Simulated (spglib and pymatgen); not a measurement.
Film: DyOs2, P6₃/mmc (No. 194), a = b = 5.2681 Å, c = 8.9209 Å, α = β = 90.00°, γ = 120.00°.

Substrate: AlN, P6₃mc (No. 186), a = b = 3.1286 Å, c = 5.0170 Å, α = β = 90.00°, γ = 120.00°; face (110).

Find a small coincidence cell for low-index faces of DyOs2 on AlN (110), and its misfit.

One answer among several that fit: lattice matching after Zur and McGill, cells up to 250 Å², about 3 % in length and 1 % in angle, strain as put on the film; geometry alone, chemistry at the interface ignored.

```
film face  film meshes  substrate meshes  area (Å²)  side 1 (Å)  side 2 (Å)  angle (°)  strain 1 (%)  strain 2 (%)
---------  -----------  ----------------  ---------  ----------  ----------  ---------  ------------  ------------
(001)               10                 9      244.7        5.42       45.15       90.0          +2.9          -1.0
(100)                4                 7      190.3        5.42       35.12       90.0          +2.9          -1.6
(110)             none                 –          –           –           –          –             –             –
(101)                2                 4      108.7        5.42       20.07       90.0          +2.9          +0.1
```

AlN: Coordinates from mp-661 of the Materials Project (computed, not measured).

Structure: Materials Project mp-1102508, relaxed with DFT. By spglib and pymatgen, symprec 0.01 Å.
